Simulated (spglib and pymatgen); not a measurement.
**La3AgSnSe7 structure problem**

```
La3AgSnSe7
1.0
   10.92426     0.00000     0.00000
   -5.46213     9.46069     0.00000
    0.00000     0.00000     6.32984
La Ag Sn Se
6 2 2 14
Direct
  0.22349   0.35693   0.11747
  0.86656   0.22349   0.61747
  0.64307   0.86656   0.11747
  0.77651   0.64307   0.61747
  0.13344   0.77651   0.11747
  0.35693   0.13344   0.61747
  0.00000   0.00000   0.05402
  0.00000   0.00000   0.55402
  0.33333   0.66667   0.69944
  0.66667   0.33333   0.19944
  0.33333   0.66667   0.30057
  0.66667   0.33333   0.80057
  0.26962   0.10335   0.09292
  0.16627   0.26962   0.59292
  0.89665   0.16627   0.09292
  0.73038   0.89665   0.59292
  0.83373   0.73038   0.09292
  0.10335   0.83373   0.59292
  0.08877   0.51379   0.87102
  0.57498   0.08877   0.37102
  0.48621   0.57498   0.87102
  0.91123   0.48621   0.37102
  0.42502   0.91123   0.87102
  0.51379   0.42502   0.37102
```

**Question.** Give the reciprocal lattice vectors (with 2π) and the volume of the Brillouin zone.

**Answer.** rows in 1/Å:
```
0.5752  0.3321  0.0000
0.0000  0.6641  0.0000
0.0000  0.0000  0.9926
```

Zone volume 0.3792 Å⁻³.

**Question.** Reduce the Γ-centred 5×5×7 Monkhorst–Pack mesh by symmetry and time reversal: how many points are left?

**Answer.** 20 of 175.

The structure is the DFT-relaxed one (GGA, GGA+U or r2SCAN) of Materials Project entry mp-17155. Analysis: spglib and pymatgen, 0.01 Å.
